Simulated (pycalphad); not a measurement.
CALPHAD calculation (pycalphad, COST 507 light-alloy database (1999)), 1 atm. The database dates from 1999; later assessments differ in places, in temperatures and in the compounds included. Kinetics are ignored, which matters at the lower temperatures.

Molar enthalpy of Mg-20.16Cu-7.01Al (wt.%) in equilibrium (SER reference):

```csv
T (K),H (kJ/mol),phases
1050,27.49,liquid
1010,26.14,liquid
970,24.80,liquid
930,23.45,liquid
890,22.12,liquid
850,20.83,liquid
830,20.19,liquid
810,18.92,liquid + hcp
790,9.82,hcp + LAVES_C15
770,9.20,hcp + LAVES_C15
730,7.97,hcp + LAVES_C15
690,6.76,hcp + LAVES_C15
650,5.55,hcp + LAVES_C15 + LAVES_C36
610,4.21,hcp + LAVES_C15 + LAVES_C36
570,2.97,hcp + LAVES_C36 + LAVES_C15
530,1.79,hcp + LAVES_C36 + LAVES_C15
490,0.65,hcp + LAVES_C36 + LAVES_C15
450,-0.43,hcp + LAVES_C36
410,-1.48,hcp + LAVES_C36
370,-2.52,hcp + LAVES_C36
```

Cooling from 830 K to 790 K, across the freezing range, releases 10.4 kJ/mol, or 371 J/g. The slope is 32 J/(mol K) in the liquid and 31 J/(mol K) just below the solidus, where it includes any heat of precipitation. Liquidus 818 K, solidus 800 K. Changes were sought between steps of 20 K, so a narrower field can be missed.

Database names, with the compositions (at.%) that they take in these runs: LAVES_C15: Cu 38-41 Mg 33 Al 25-28; LAVES_C36: Cu 34-37 Mg 33 Al 30-32.
